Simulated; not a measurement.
**A self-consistent single point of MnS (R3m, 4 atoms in the cell) with the unnamed code**

Level of theory: PBE (plane waves, PAW; the unnamed code).

This input was run:

Input for the unnamed code:
```yaml
# MnS
crystal:
  lattice:
    - [5.246100, 2.623050, 2.623050]
    - [2.623050, 5.246100, 2.623050]
    - [2.623050, 2.623050, 5.246100]
  atoms:
    - { symbol: Mn, position: [0.002751, 0.002751, 0.002751], spin: 5.0 }
    - { symbol: Mn, position: [0.500000, 0.500000, 0.500000], spin: -5.0 }
    - { symbol: S, position: [0.250000, 0.250000, 0.250000] }
    - { symbol: S, position: [0.750000, 0.750000, 0.750000] }
basis:
  ecutwfc: 420.0
kpoints:
  mp_grid: { grid: [8, 8, 8] }
hamiltonian:
  xc: pbe
  pseudopotentials: { kind: paw }
magnetization:
  spin_polarized: true
scf:
  occupations: { method: fermi_dirac, width: 0.02 }
output:
  forces: true
  eigenvalues: true
  stress: true
```

Log, with long lists cut:

```
WARN dft: RAYON_NUM_THREADS=1 ignored (pool sized by the plan → 1); use --threads N
basis.fft_grid_basis auto: the FFT boxes are laid along the combinations [[1, 0, -1], [0, 1, -1], [0, 0, 1]] of the cell's own vectors, 3.710, 3.710 and 6.425 …
Pseudopotentials: kind: paw
Pseudopotential: Mn, paw, valence charge 15
Pseudopotential: S, paw, valence charge 6
Crystal: 4 atoms, lattice volume = 72.190 Å³
Basis set: ecut = 420 eV, 1443 PW (Γ), FFT grids on a1−a3, a2−a3, a3, exchange–correlation on 50×50×90 points (8 copies of the dense FFT grid, shifted against one another)
Bands: 32, of which v1, the nominal top of the filled ones, is band 21 counted from 1 (20 counted from 0)
Symmetry: 6 space group operations
Space group: R3m (ITA 160), of the structure as read, at distance tolerance 4.2e-5 Å
Magnetic group: BNS 160.65 (UNI 1295), of the structure as read, at distance tolerance 4.2e-5 Å
k-points: 65 of 512 (time reversal used)
Initial density: superposition of atomic densities (chi_scale 0.1, normalization cell, long waves kept (reshape's long-wave potential 0.01 eV rms))
Starting moments: Σ|m| = 10 μB on 2 of 4 sites
Starting magnetic order: compensated ferrimagnet; no operation exchanges its spin sublattices
Initial wavefunctions: pseudopotential atomic-orbital guess
Eigensolver: davidson
Functional: x = pbe(κ = 0.804, μ = 0.2195149727645171), c = pbe(β = 0.06672455060314922)
SCF iter   1: F=—  HF=-9603.762825 eV  |F-HF|=—  |Δ(HF+E_count)|=         —  Δρ=4.44e-2 (↑4.44e-2 ↓4.44e-2)  dr2=4.28e0  dr2_m=9.29e-2  M=0.000 μB ∫|m|=8.968 μB  β_m=0.30  ethr=3.10e-3  ⟨swp⟩=4.1  Hψ=15512  notcnv=0
Mixer restart at iter 1: flushing history
all-band conjugate gradients solve this SCF's bands
preconditioner: auto → Resta (q_TF=auto, 2.493 Å⁻¹)
spin=Collinear: Resta preconditioning applied to the charge; magnetization (m = ρ↑ − ρ↓) channel mixes plain (no charge-response kernel on spin).
SCF iter   2: F=—  HF=-9603.670382 eV  |F-HF|=—  |Δ(HF+E_count)|=   9.24e-2  Δρ=2.16e-2 (↑2.16e-2 ↓2.16e-2)  dr2=9.22e-1  dr2_m=7.97e-2  M=0.000 μB ∫|m|=9.002 μB  β_m=0.41  ethr=3.10e-3  ⟨swp⟩=3.3  Hψ=8085  notcnv=0  defer=626
SCF iter   3: F=—  HF=-9603.853066 eV  |F-HF|=—  |Δ(HF+E_count)|=   1.83e-1  Δρ=1.06e-2 (↑1.05e-2 ↓1.06e-2)  dr2=1.09e-1  dr2_m=4.78e-2  M=0.000 μB ∫|m|=8.972 μB  β_m=0.70  ethr=2.20e-3  ⟨swp⟩=2.1  Hψ=6308  notcnv=0  defer=608
SCF iter   4: F=—  HF=-9603.877882 eV  |F-HF|=—  |Δ(HF+E_count)|=   2.48e-2  Δρ=2.90e-3 (↑2.90e-3 ↓2.89e-3)  dr2=1.57e-2  dr2_m=3.50e-4  M=0.000 μB ∫|m|=8.955 μB  β_m=0.78  ethr=2.60e-4  ⟨swp⟩=2.6  Hψ=7306  notcnv=0  defer=595
SCF iter   5: F=—  HF=-9603.881568 eV  |F-HF|=—  |Δ(HF+E_count)|=   3.69e-3  Δρ=6.11e-4 (↑6.10e-4 ↓6.11e-4)  dr2=9.13e-4  dr2_m=5.27e-6  M=0.000 μB ∫|m|=8.962 μB  β_m=0.89  ethr=3.75e-5  ⟨swp⟩=2.5  Hψ=7206  notcnv=0  defer=594
SCF iter   6: F=—  HF=-9603.882044 eV  |F-HF|=—  |Δ(HF+E_count)|=   4.75e-4  Δρ=1.48e-4 (↑1.33e-4 ↓1.48e-4)  dr2=5.16e-5  dr2_m=7.96e-7  M=0.000 μB ∫|m|=8.964 μB  β_m=0.95  ethr=2.17e-6  ⟨swp⟩=2.0  Hψ=6413  notcnv=0  defer=594
SCF iter   7: F=—  HF=-9603.882069 eV  |F-HF|=—  |Δ(HF+E_count)|=   2.60e-5  Δρ=4.48e-5 (↑3.70e-5 ↓4.48e-5)  dr2=3.21e-6  dr2_m=1.49e-7  M=0.000 μB ∫|m|=8.964 μB  β_m=0.92  ethr=1.23e-7  ⟨swp⟩=2.0  Hψ=6009  notcnv=0  defer=594
SCF iter   8: F=—  HF=-9603.882071 eV  |F-HF|=—  |Δ(HF+E_count)|=   1.59e-6  Δρ=3.30e-5 (↑3.30e-5 ↓2.99e-5)  dr2=1.89e-6  dr2_m=9.74e-8  M=0.000 μB ∫|m|=8.964 μB  β_m=0.73  ethr=7.65e-9  ⟨swp⟩=2.0  Hψ=6726  notcnv=0  defer=594
SCF iter   9: F=—  HF=-9603.882071 eV  |F-HF|=—  |Δ(HF+E_count)|=   2.09e-7  Δρ=6.47e-6 (↑5.65e-6 ↓6.47e-6)  dr2=6.45e-8  dr2_m=4.26e-9  M=0.000 μB ∫|m|=8.964 μB  β_m=0.87  ethr=4.50e-9  ⟨swp⟩=2.4  Hψ=6067  notcnv=0  defer=594
SCF iter  10: F=-9603.882071 eV  HF=-9603.882071 eV  |F-HF|=2.44e-10  |Δ(HF+E_count)|=   3.30e-8  Δρ=1.13e-6 (↑1.12e-6 ↓1.13e-6)  dr2=3.05e-9  dr2_m=4.02e-11  M=0.000 μB ∫|m|=8.964 μB  ethr=1.54e-10  ⟨swp⟩=7.5  Hψ=19532  notcnv=0
SCF 1 converged in 10 iterations: F = -9603.882071 eV  dr2 = 3.05e-9
SCF converged after 10 iterations
Magnetization: 0.0000 μB (21.0000 up, 21.0000 down)
Absolute magnetization: 8.9665 μB (∫|ρ↑−ρ↓|, with the PAW one-centre terms)
Spin contamination: 4.6965 ħ² per cell (⟨S²⟩ above its minimum at these occupations)
Per-site moments (μB) at R_I (Å): [(4.17460934583883, 1.0702341753762807), (-4.188176462653618, 1.082008125), (-0.0036873607504545503, 1.082008125), (0.0038446398526195582, 1.0702341753762807)]
Free energy (F): -9603.882071 eV
Harris-Foulkes:  -9603.882071 eV  (|F-HF|=2.44e-10)
Internal energy: -9603.882071 eV  (E = F + TS)
E sigma→0 (E₀):  -9603.882071 eV
Fermi energy:    9.993129 eV
--- Per-component energies (eV) ---
  E_band       = -604.458489
  E_kinetic    = 811.185132
  E_local      = -4958.291360  (includes V_loc(G=0)·N_el)
  E_nonlocal   = 562.559838
  E_hartree    = 2034.021531
  E_xc         = -415.290853
  E_vxc        = -457.406689  (∫ρ·V_xc dr)
  E_paw        = -3815.894714  (= ΣΔE_a)
  E_vpaw       = -630.551242  (= ΣTr[D̂ρ^β])
  E_aug_tail   = -0.000016  (compensation charges beyond the density's cutoff)
  E_ewald      = -3822.171628
  E_smearing   = -0.000000  (= −TS)
  E_closure    = 0.000000  (closes the sum)
  Σ components = -9603.882071   (vs F -9603.882071, Δ=0.00e0)
--- Forces (eV/Å), atoms counted from 1 ---
  atom   1  Mn    -0.11432560    -0.11432560    -0.11432560
  atom   2  Mn     0.05551913     0.05551913     0.05551913
  atom   3  S      0.02664779     0.02664779     0.02664779
  atom   4  S      0.03215537     0.03215537     0.03215537
  max |Σ_I F_I| component: 3.32e-6 eV/Å
--- Stress (GPa, compression-positive) ---
       -4.484062      -0.234137      -0.234137
       -0.234137      -4.484062      -0.234137
       -0.234137      -0.234137      -4.484062
  P = ⅓ Tr σ = -4.4841 GPa (-44.841 kbar)
  The stress holds the Pulay correction. Without it, at fixed plane waves, as pw.x and ABINIT print it: P = -4.5217 GPa
--- Band table (eV; the first three rows and the last of 130) ---
  k-point 0 ↑: bands = ["-71.8024", "-67.1661", "-40.5568", "-40.5544", "-40.5544", "-36.0117", "-36.0117", "-35.9973", "-4.2888", "-3.0107", "3.4181", "5.6874", "5.6874", "6.9619", "6.9619", "7.1357", "8.2783", "8.2783", "8.2883", "8.4203", [...]
  k-point 1 ↑: bands = ["-71.8023", "-67.1660", "-40.5567", "-40.5552", "-40.5546", "-36.0127", "-36.0119", "-35.9971", "-4.1538", "-2.9751", "3.6210", "5.5575", "5.7163", "6.6596", "6.8509", "7.0797", "7.3760", "7.9053", "8.0674", "8.5781", [...]
  k-point 2 ↑: bands = ["-71.8022", "-67.1659", "-40.5572", "-40.5564", "-40.5552", "-36.0154", "-36.0126", "-35.9968", "-3.7915", "-2.8881", "4.1448", "5.1790", "5.5209", "5.7602", "6.6671", "6.6713", "7.0593", "7.6490", "7.7440", "8.7575", [...]
  k-point 64 ↓: bands = ["-71.8012", "-67.1680", "-40.5555", "-40.5531", "-40.5531", "-36.0137", "-36.0137", "-35.9993", "-3.8310", "-3.6370", "5.0125", "5.5849", "5.8802", "5.8802", "6.9814", "6.9814", "7.2429", "7.2429", "7.4417", "9.5428", [...]
```

The run converged in 10 iterations.

The starting cell has typed, rounded lattice constants, without a prior relaxation at this level. Its lattice was rescaled by up to half a per cent. One atom was moved a little off its site on purpose. The magnetic order is the one reached from the typed start; others were not searched systematically. With a pressure of about -4 GPa the cell is away from its equilibrium volume at this level. The unnamed code's pressure includes its estimate of the finite-basis (Pulay) stress.
